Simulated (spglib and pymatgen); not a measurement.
## TmInCo$_{4}$: one structure

```cif
data_Co16In4Tm4
_chemical_formula_sum 'Tm4 In4 Co16'
_space_group_name_H-M_alt 'F-43m'
_space_group_IT_number 216
_space_group_name_Hall 'F -4 2 3'
_cell_length_a 7.01013
_cell_length_b 7.01013
_cell_length_c 7.01013
_cell_angle_alpha 90.000
_cell_angle_beta 90.000
_cell_angle_gamma 90.000
loop_
_atom_site_label
_atom_site_type_symbol
_atom_site_symmetry_multiplicity
_atom_site_Wyckoff_symbol
_atom_site_fract_x
_atom_site_fract_y
_atom_site_fract_z
_atom_site_occupancy
Tm1 Tm 4 c 0.25000 0.25000 0.25000 1
In1 In 4 a 0.00000 0.00000 0.00000 1
Co1 Co 16 e 0.62536 0.62536 0.62536 1
```

Q: Which lines does a powder of this crystal give with Cu Kα radiation (λ = 1.54184 Å)?

A: Simulated powder pattern, Cu Kα, λ = 1.54184 Å (kinematic, ideal powder, no thermal factors, no anomalous dispersion; the 30 strongest lines at most, above 1 %, up to 2θ = 90°):

```tsv
2θ (°)	I/Imax (%)	hkl
21.96	12	(111)
25.41	2.6	(200)
36.24	61	(220)
42.78	100	(311)
44.79	17	(222)
57.29	3.5	(331)
58.92	1.2	(420)
65.20	22	(422)
69.70	30	(511)+(333)
76.94	22	(440)
81.17	2.9	(531)
88.14	9.8	(620)
```

The structure is the DFT-relaxed one (GGA, GGA+U or r2SCAN) of Materials Project entry mp-1207201. Worked out with spglib and pymatgen to 0.01 Å.
